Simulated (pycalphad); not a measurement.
CALPHAD calculation (pycalphad, COST 507 light-alloy database (1999)), 1 atm. These are 1990s assessments: newer ones move some temperatures and phases. Diffusion is slow at the low end, where real alloys seldom reach equilibrium.

Task: How does the equilibrium phase assembly of Al-0.2Mg-5.09Cu (at.%) change on cooling from 1100 K to 360 K?

Result: 
| T (K) | phases above | phases below |
|---|---|---|
| 902.1 | liquid | fcc + liquid |
| 818.7 | fcc + liquid | ALCU_THETA + fcc + liquid |
| 817.4 | ALCU_THETA + fcc + liquid | ALCU_THETA + fcc |
| 486.3 | ALCU_THETA + fcc | ALCU_THETA + fcc + SPHASE |
Changes were sought between steps of 20 K, so a narrower field can be missed.

Database names, with the compositions (at.%) that they take in these runs: ALCU_THETA: Al 67 Cu 32; SPHASE: Al 50 Mg 25 Cu 25.
